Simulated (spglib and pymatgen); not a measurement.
Film: TiSiRh, Pnma (No. 62), a = 6.2628 Å, b = 3.8029 Å, c = 7.2265 Å, α = β = γ = 90.00°.

Substrate: GaN, P6₃mc (No. 186), a = b = 3.1889 Å, c = 5.1924 Å, α = β = 90.00°, γ = 120.00°; face (001).

Q: Find a small coincidence cell for low-index faces of TiSiRh on GaN (001), and its misfit.

A: This is not unique; one that fits is lattice matching after Zur and McGill, cells up to 250 Å², about 3 % in length and 1 % in angle, strain as put on the film; geometry alone, chemistry at the interface ignored.

| film face | film meshes | substrate meshes | area (Å²) | side 1 (Å) | side 2 (Å) | angle (°) | strain 1 (%) | strain 2 (%) |
|---|---|---|---|---|---|---|---|---|
| (100) | 7 | 22 | 193.8 | 13.90 | 14.61 | 72.5 | +2.9 | -2.2 |
| (010) | 3 | 16 | 140.9 | 6.38 | 22.09 | 90.0 | +1.8 | +1.9 |
| (001) | 9 | 24 | 211.4 | 9.57 | 22.32 | 81.8 | -2.9 | +1.6 |
| (110) | none | – | – | – | – | – | – | – |

GaN: The structure is the DFT-relaxed one (GGA, GGA+U or r2SCAN) of Materials Project entry mp-804.

Structure: Materials Project mp-672645, relaxed with DFT. Analysis: spglib and pymatgen, 0.01 Å.
